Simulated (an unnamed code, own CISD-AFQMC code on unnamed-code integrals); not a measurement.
HAlFO, SMILES `[OH][Al-][F]` (excited triplet; H–O–Al–F torsion 100°) (charge -1, multiplicity 3). This triplet is an excited state, 1.86 eV above the relaxed singlet at the level frozen-core CCSD(T)/aug-cc-pVTZ // PBE0-D3(BJ)/def2-TZVPD (unnamed code).

Z-matrix (Å, degrees):
```
Al
F 1 1.7072
O 1 1.7660 2 115.58
H 3 0.9572 1 109.86 2 -99.74
```
Charge -1, spin multiplicity 3.

Frozen-core correlation energies in aug-cc-pVDZ at a geometry from PBE0-D3(BJ)/def2-TZVPD, on an HF energy of -416.91672 Ha (<S^2> = 2.00). Wave-function levels are from the unnamed code, the walk from an own CISD-AFQMC code on the unnamed code integrals (time step 0.005/Ha, trial state from CCSD amplitudes, largest double 0.04).

| level | correlation energy (mHa) |
|---|---|
| MP2 | -465.8 |
| CCSD | -473.3 |
| CCSD(T) | -486.2 |

Problem. What correlation energy does phaseless AFQMC give, and where does it lie among these levels?

Solution. -488.2 ± 0.4 mHa (one standard error). AFQMC minus each level: MP2 -22.3 mHa, CCSD -14.9 mHa, CCSD(T) -2.0 mHa.
